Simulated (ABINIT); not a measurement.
ABINIT 10.0.3, DFT, PBE, plane waves, JTH v2.0 PBE PAW: Sc2BC2 (from the phase in space group 139, mp-10343) (BC2Sc2), 5 atoms. Basis and mesh were picked for this test and aren't claimed converged.

```yaml
cell: 5.83, 5.83, 5.83 Å; 146.7, 146.7, 47.8°
task: scf
ecut: 22 Ha
pawecutdg: 44 Ha
nband: 24
k mesh (ngkpt): 6×6×6
shiftk: 0×0×0
nstep: 100
tolvrs: 1e-09
occopt: 7
tsmear: 0.002 Ha
prtwf: 0
prtden: 0
paral_kgb: 1
ranks over k-points and spins (np_spkpt): 2
ranks over bands (npband): 1
ranks over FFT planes (npfft): 1
bands a rank in one block (bandpp): 24
wfoptalg: 114
nline: 4 (default)
kptopt: 1 (default)
k-points after symmetry: 30
bands: 24
symmetry_operations: 16
```

Settings of this run: diemac = 12, npulayit = 7, iscf = 17, diemix = 0.2, iprcel = 0, dielng = 1.07748; 2 ranks.

```
iteration  deltaE (Ha)     residm      nres2
---------  -----------  ---------  ---------
1           -1.087E+02  6.983E-04  1.680E+02
2            1.226E-01  3.454E-05  6.038E+01
3            6.793E-02  1.756E-04  8.313E+00
4            2.713E-03  4.883E-05  2.813E+00
5            3.000E-03  7.750E-05  1.224E-01
6            4.968E-06  3.937E-06  7.566E-02
7            3.223E-05  3.853E-06  1.250E-02
8            4.414E-06  1.214E-06  3.120E-04
9           -5.969E-08  2.057E-07  1.379E-04
10           2.725E-08  3.594E-07  6.388E-06
11          -1.989E-08  3.531E-08  3.115E-06
12          -7.785E-09  1.699E-07  2.607E-07
13          -4.551E-09  3.116E-08  1.423E-07
14          -2.298E-09  3.678E-08  8.023E-08
15          -1.363E-09  1.228E-08  4.837E-08
16          -1.015E-09  1.098E-08  3.118E-08
17          -6.383E-10  2.332E-09  1.996E-08
18          -4.319E-10  2.883E-09  1.286E-08
19          -2.780E-10  3.649E-10  8.307E-09
20          -1.785E-10  1.493E-09  5.356E-09
21          -6.384E-11  2.337E-10  3.333E-09
22          -7.179E-11  8.390E-10  2.138E-09
23          -5.036E-11  6.143E-10  1.368E-09
24          -3.475E-11  5.513E-10  8.771E-10
```

It converged after 24 SCF iterations.

Task: The cycle is slow. Which setting should be changed?

Result: Several could match; the one computed here: diemix = 0.7 (default) (11 SCF iterations) or diemix = 1 (11 SCF iterations) or diemix = 0.4 (13 SCF iterations), all else kept. The first change moves the result by: energy under 0.001 meV/atom, forces (largest component) 0.0059 meV/Å, pressure under 0.001 GPa. Counts are of single runs.
